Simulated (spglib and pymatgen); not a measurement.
Simulated powder pattern, Co Kα, λ = 1.79026 Å (kinematic, ideal powder, no thermal factors, no anomalous dispersion; the 14 strongest lines at most, above 1 %, up to 2θ = 90°):

```json
[
 {"2θ (°)": "30.59", "I/Imax (%)": "32"},
 {"2θ (°)": "31.69", "I/Imax (%)": "100"},
 {"2θ (°)": "39.53", "I/Imax (%)": "49"},
 {"2θ (°)": "41.71", "I/Imax (%)": "17"},
 {"2θ (°)": "50.79", "I/Imax (%)": "53"},
 {"2θ (°)": "55.07", "I/Imax (%)": "32"},
 {"2θ (°)": "57.13", "I/Imax (%)": "25"},
 {"2θ (°)": "66.20", "I/Imax (%)": "16"},
 {"2θ (°)": "66.82", "I/Imax (%)": "27"},
 {"2θ (°)": "70.79", "I/Imax (%)": "6.6"},
 {"2θ (°)": "73.19", "I/Imax (%)": "6.4"},
 {"2θ (°)": "83.38", "I/Imax (%)": "21"},
 {"2θ (°)": "85.10", "I/Imax (%)": "8.4"},
 {"2θ (°)": "89.08", "I/Imax (%)": "8.2"}
]
```

To which candidate does the pattern belong?
(A) HoSF, P4/nmm, origin choice 1 (No. 129), a = b = 3.7438 Å, c = 6.7873 Å, α = β = γ = 90.00°
(B) TbSF, P4/nmm, origin choice 1 (No. 129), a = b = 3.7863 Å, c = 6.8232 Å, α = β = γ = 90.00°
(C) CsHoS2, P6₃/mmc (No. 194), a = b = 4.0574 Å, c = 16.1017 Å, α = β = 90.00°, γ = 120.00°
(D) LaSF, P4/nmm, origin choice 1 (No. 129), a = b = 4.0487 Å, c = 6.9628 Å, α = β = γ = 90.00°

A, HoSF, P4/nmm, origin choice 1 (No. 129), a = b = 3.7438 Å, c = 6.7873 Å, α = β = γ = 90.00°

Other candidates: LaSF, DFT-relaxed, Materials Project mp-5394; CsHoS2, DFT-relaxed, Materials Project mp-1078726; TbSF, DFT-relaxed, Materials Project mp-10930.

Structure: Materials Project mp-10931, relaxed with DFT. Worked out with spglib and pymatgen to 0.01 Å.
